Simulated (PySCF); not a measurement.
Gas-phase reaction: GeH₃F + 4 F₂ + 2 GeHCl = 3 GeHF₃ + 2 HCl

Computed with PySCF and rigid-rotor harmonic-oscillator thermochemistry at 1 bar. † marks an energy on the PBE0/def2-TZVP geometry and frequencies; other levels use their own. CCSD(T) freezes the core. 6-31G* has spherical d functions here. All species are closed-shell singlets. B3LYP is the form with VWN-RPA correlation. Ge: all electrons, no relativistic terms. GeHCl, GeHF₃: computed as isolated molecules; such fragments, hydroxides, amides, oligomers or adducts are transient or little studied in the gas. CCSD(T) isn't extrapolated to the basis-set limit; its ΔH°(298 K) is -2680.1 kJ in def2-SVP and -2759.2 kJ in def2-TZVPP. The harmonic model lacks anharmonicity and excited electronic states, which grow with temperature; levels with a mode under 35 cm⁻¹ are left out.

ΔH° and ΔS° at 298 K: B3LYP/6-31G* -2520 kJ, -333 J/K; CCSD(T)/def2-SVP† -2680 kJ, -331 J/K; HF/6-31G* -2794 kJ, -338 J/K; HF/def2-TZVP† -2932 kJ, -331 J/K; PBE0/def2-QZVP† -2711 kJ, -331 J/K; PBE0/def2-SVP† -2635 kJ, -331 J/K.

**Question.** With the heat capacities included, give log10 K (1 bar) at 500, 600, 1000, 1200, 2000 K from B3LYP/6-31G*, CCSD(T)/def2-SVP†, HF/6-31G*, HF/def2-TZVP†, PBE0/def2-QZVP†, PBE0/def2-SVP†.

**Answer.** 
| T (K) | B3LYP/6-31G* | CCSD(T)/def2-SVP† | HF/6-31G* | HF/def2-TZVP† | PBE0/def2-QZVP† | PBE0/def2-SVP† |
|---|---|---|---|---|---|---|
| 500 | 246.0 | 262.8 | 274.3 | 289.1 | 266.1 | 258.1 |
| 600 | 202.2 | 216.2 | 225.8 | 238.2 | 219.0 | 212.3 |
| 1000 | 114.8 | 123.3 | 128.8 | 136.4 | 124.9 | 120.9 |
| 1200 | 93.0 | 100.1 | 104.6 | 111.0 | 101.4 | 98.1 |
| 2000 | 49.5 | 53.9 | 56.4 | 60.4 | 54.7 | 52.7 |
